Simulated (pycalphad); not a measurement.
## Phase fractions of Al-0.44Zn-13.2Sn (at.%)

Source of the numbers: pycalphad with the COST 507 light-alloy database (1999); pressure 1 atm. These are 1990s assessments: newer ones move some temperatures and phases. Phase fractions are per mole of atoms.

```json
[
 {"T (K)": "880", "LIQUID": "1.000", "FCC_A1": "-", "BCT_A5": "-"},
 {"T (K)": "840", "LIQUID": "0.262", "FCC_A1": "0.738", "BCT_A5": "-"},
 {"T (K)": "800", "LIQUID": "0.200", "FCC_A1": "0.800", "BCT_A5": "-"},
 {"T (K)": "760", "LIQUID": "(withheld)", "FCC_A1": "(withheld)", "BCT_A5": "-"},
 {"T (K)": "720", "LIQUID": "0.161", "FCC_A1": "0.839", "BCT_A5": "-"},
 {"T (K)": "680", "LIQUID": "(withheld)", "FCC_A1": "(withheld)", "BCT_A5": "-"},
 {"T (K)": "640", "LIQUID": "0.146", "FCC_A1": "0.854", "BCT_A5": "-"},
 {"T (K)": "600", "LIQUID": "0.142", "FCC_A1": "0.858", "BCT_A5": "-"},
 {"T (K)": "560", "LIQUID": "0.139", "FCC_A1": "0.861", "BCT_A5": "-"},
 {"T (K)": "520", "LIQUID": "0.137", "FCC_A1": "0.863", "BCT_A5": "-"},
 {"T (K)": "480", "LIQUID": "-", "FCC_A1": "0.867", "BCT_A5": "0.133"},
 {"T (K)": "440", "LIQUID": "-", "FCC_A1": "0.867", "BCT_A5": "0.133"},
 {"T (K)": "400", "LIQUID": "-", "FCC_A1": "0.868", "BCT_A5": "0.132"},
 {"T (K)": "360", "LIQUID": "-", "FCC_A1": "0.868", "BCT_A5": "0.132"}
]
```

Problem. Some entries are withheld; supply them.

Solution. 
- 760, LIQUID: 0.175
- 760, FCC_A1: 0.825
- 680, LIQUID: 0.152
- 680, FCC_A1: 0.848

FCC_A1 is fcc; BCT_A5 is bct (Sn).
